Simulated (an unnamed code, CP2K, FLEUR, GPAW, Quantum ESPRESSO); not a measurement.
**Code comparison for CuPt (P1, 2 atoms in the cell)**

Self-consistent single point.

```
CuPt
1.0
    1.36230     0.78652     4.24445
   -1.36230     0.78652     4.24445
    0.00000    -1.57304     4.24445
Cu Pt
1 1
Direct
  0.00558   0.99882   0.00287
  0.49442   0.50118   0.49713
```

All programs got the same cell, k-point mesh and kind of occupations (in the unnamed code's words: kpoints.mp_grid.grid = 9 9 9; scf.occupations.method = gaussian; scf.occupations.width = 0.136 eV); potentials, basis and cutoffs are each program's usual ones.

```csv
code,model,pressure (GPa),largest force (eV/Å),cutoff
GPAW,"LDA (Perdew-Wang 92), GPAW PAW datasets LDA (gpaw-data 1.0.1)",-9.57,0.583,850 eV
FLEUR,"LDA (Perdew-Zunger), all-electron FLAPW (FLEUR), scalar-relativistic valence",–,0.582,Kmax 4 1/bohr
Quantum ESPRESSO,"LDA (PZ), GBRV 1.5 ultrasoft (LDA) pseudopotentials",-10.16,0.590,50 Ry
unnamed code,"LDA (PW92), PAW files made with PBE",-9.65,0.582,420 eV
CP2K,"LDA (Pade form), GPW, DZVP-MOLOPT-SR-GTH basis, GTH-PADE potentials (GTH_POTENTIALS)",-24.38,0.482,grid 600 Ry
```

A dash marks a value that a program does not give, or that is left out as unsure.

The spread over the programs that give each value: pressure within 14.81 GPa; largest force within 0.108 eV/Å.

The starting cell comes from a database of computed structures (which also holds hypothetical and non-ambient phases and stackings), without a prior relaxation at this level. Its atoms were displaced at random from the sites of space group no. 166. On the unnamed code's run: Spin-orbit coupling is off. Spin polarisation is off. In the base run, with a pressure of about -10 GPa the cell is away from its equilibrium volume at this level.

Problem. Why do the programs differ, and what cannot be compared?

Solution. Differences of this kind can come from the potentials, where these differ, and from what each basis and cutoff leave unconverged. The valence holds different numbers of electrons (GPAW 27, FLEUR 37, Quantum ESPRESSO 35, the unnamed code 37, CP2K 29). The zero of total energies and Fermi levels follows the potentials and each program's conventions, so they are not compared here. CP2K uses small atom-centred bases, whose incompleteness enters pressures, forces and empty levels differently from a plane-wave cutoff. FLEUR treats all electrons, but the usual bases taken here (sphere radii, linearisation, local orbitals, empty states) were not tested for convergence, so the values are no reference for the others. The unnamed code's pressure is given at a fixed set of plane waves, as the other plane-wave codes print theirs; with its correction for the finite basis it is -9.58 GPa. The same LDA comes in different parametrisations, which differ slightly. In the pressure, CP2K (by 14.73) lies more than 1 GPa from the median of the plane-wave programs. In the force vectors, CP2K (by 0.101) lies more than 0.08 eV/Å from the median of the plane-wave programs.

Left out of this page: ABINIT (stopped by limits of time or memory); Elk (not drawn, or without a comparable value).

Keys are those of the unnamed code.
